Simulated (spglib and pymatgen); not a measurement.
# Sm$_{6}$Ge$_{3}$S$_{14}$: one structure

A powder of Sm$_{6}$Ge$_{3}$S$_{14}$ is trigonal.

Simulated powder pattern, Cu Kα1, λ = 1.54056 Å (kinematic, ideal powder, no thermal factors, no anomalous dispersion; the 18 strongest lines at most, above 1 %, up to 2θ = 90°):

```tsv
2θ (°)	I/Imax (%)
18.39	19
20.24	26
23.36	34
25.50	100
26.88	24
30.97	18
34.37	17
35.44	38
35.79	20
36.94	37
37.28	36
40.21	34
41.46	27
48.95	21
50.19	21
51.86	14
61.41	12
67.73	14
```

Task: Index the lines and give the lattice centring and cell parameters.

Result: Centring P, a = 10.124 Å, b = 10.124 Å, c = 5.771 Å, α = 90.00°, β = 90.00°, γ = 120.00°. Lines: 18.39° (0 1 -1 1)+(1 0 -1 1), 20.24° (2 0 -2 0), 23.36° (2 -1 -1 1)+(1 1 -2 1), 25.50° (0 2 -2 1)+(2 0 -2 1), 26.88° (1 2 -3 0)+(2 1 -3 0), 30.97° (0002), 34.37° (3 0 -3 1)+(0 3 -3 1), 35.44° (2 2 -4 0), 35.79° (1 1 -2 2)+(2 -1 -1 2), 36.94° (1 3 -4 0)+(3 1 -4 0), 37.28° (2 0 -2 2)+(0 2 -2 2), 40.21° (3 1 -4 1)+(4 -3 -1 1), 41.46° (1 2 -3 2)+(3 -1 -2 2), 48.95° (4 -3 -1 2)+(3 1 -4 2), 50.19° (1 4 -5 1)+(5 -1 -4 1), 51.86° (2 0 -2 3)+(0 2 -2 3), 61.41° (4 -3 -1 3)+(3 1 -4 3), 67.73° (5 1 -6 2)+(6 -5 -1 2). The structure behind the pattern has space group P3 (No. 143); the lines alone need not fix it.

Coordinates from mp-1219159 of the Materials Project (computed, not measured). Analysis: spglib and pymatgen, 0.01 Å.
